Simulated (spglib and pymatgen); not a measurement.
## Sr2Pr2TlNi2O9 structure problem

```
Sr2Pr2TlNi2O9
1.0
    0.00000    15.04144     2.71894
    2.69312     0.00000     2.71894
    2.69312    15.04144     0.00000
Sr Pr Tl Ni O
2 2 1 2 9
Cartesian
  2.69312  17.56329   2.76016
  2.69312  12.51959   2.76016
  2.69312  21.12781   2.72329
  2.69312   8.95507   2.72329
  2.69312  15.04144   0.24052
  2.69312   4.38638   2.72590
  2.69312  25.69650   2.72590
  2.69312   6.58063   2.72155
  2.69312  23.50225   2.72155
  1.34850   4.46249   1.36948
  1.34462  10.57895   1.36948
  4.03774  19.50393   4.08842
  4.04162  25.62039   4.08842
  2.69312  15.04144   2.58120
  2.69312   2.10640   2.71747
  2.69312  27.97648   2.71747
```

Compute the reciprocal basis b1, b2, b3 (a_i·b_j = 2π δ_ij).

rows in 1/Å:
```
-1.1665   0.2089   1.1554
 1.1665  -0.2089   1.1554
 1.1665   0.2089  -1.1554
```

Zone volume 1.126 Å⁻³.

Reduce the Γ-centred 12×12×12 Monkhorst–Pack mesh by symmetry and time reversal: how many points are left?

280 of 1728.

The structure is the DFT-relaxed one (GGA, GGA+U or r2SCAN) of Materials Project entry mp-1218716. By spglib and pymatgen, symprec 0.01 Å.
